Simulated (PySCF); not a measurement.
Gas-phase reaction: 3 H2BNH2 = HBNH + 2 NH3 + 2 BH2

Energies from PySCF, thermal terms from the rigid-rotor harmonic-oscillator model, ideal gas at 1 bar. S°(298 K) at PBE0/def2-TZVP differs from the NASA 1993 table for BH2 (+14 J/mol/K); whether the harmonic model or the table's entry is off was not settled. † marks an energy on the PBE0/def2-TZVP geometry and frequencies; other levels use their own. MP2 and CCSD(T) freeze the core. Open shells (unrestricted): BH2 (multiplicity 2); the rest are closed-shell singlets. B3LYP is the form with VWN-RPA correlation. H2BNH2, HBNH: computed as isolated molecules; such fragments, hydroxides, amides, oligomers or adducts are transient or little studied in the gas. MP2 isn't extrapolated to the basis-set limit; its ΔH°(298 K) is 875.1 kJ in def2-SVP and 851.0 kJ in def2-TZVPP. CCSD(T) isn't extrapolated to the basis-set limit; its ΔH°(298 K) is 874.6 kJ in def2-SVP and 847.9 kJ in def2-TZVPP. The harmonic model lacks anharmonicity and excited electronic states, which grow with temperature; levels with a mode under 35 cm⁻¹ are left out.

| level | ΔE electronic, kJ | ΔH°(298 K), kJ | ΔS°(298 K), J/K | ΔG°(800 K), kJ |
|---|---|---|---|---|
| B3LYP/def2-TZVP† | 889 | 851 | 298 | 605 |
| BLYP/def2-TZVP† | 870 | 832 | 298 | 586 |
| CCSD(T)/def2-SVP† | 913 | 875 | 298 | 629 |
| CCSD(T)/def2-TZVPP† | 886 | 848 | 298 | 602 |
| HF/def2-TZVP† | 779 | 741 | 298 | 496 |
| MP2/def2-TZVPP† | 889 | 851 | 298 | 605 |
| PBE0/def2-TZVP | 909 | 871 | 298 | 626 |
ΔH° is lowest at HF/def2-TZVP† and highest at CCSD(T)/def2-SVP†. No reference value is set beside these.
